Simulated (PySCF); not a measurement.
These are TPSSh-D3(BJ)/def2-TZVP // BP86-D3(BJ)/def2-SVP (PySCF) values and carry that method's errors. Isolated molecules, 0 K electronic values unless said otherwise. One relaxed conformer stands for a flexible species; it need not be the lowest. 

Reference species: [Zr(OH)4] (neutral, multiplicity 1).

| Property | Value |
|---|---|
| mean distance from the central atom to its bonded neighbours | 1.940 Å |
| LUMO | -0.20 eV |

Changed species: [W(=O)(OH)4] (M = W, oxo; the reference has M = Zr).

Task: Predict the effect on the mean distance from the central atom to its bonded neighbours and LUMO.

Result: the mean distance from the central atom to its bonded neighbours falls by 0.052 Å, to 1.888 Å; the LUMO falls by 3.29 eV, to -3.49 eV.
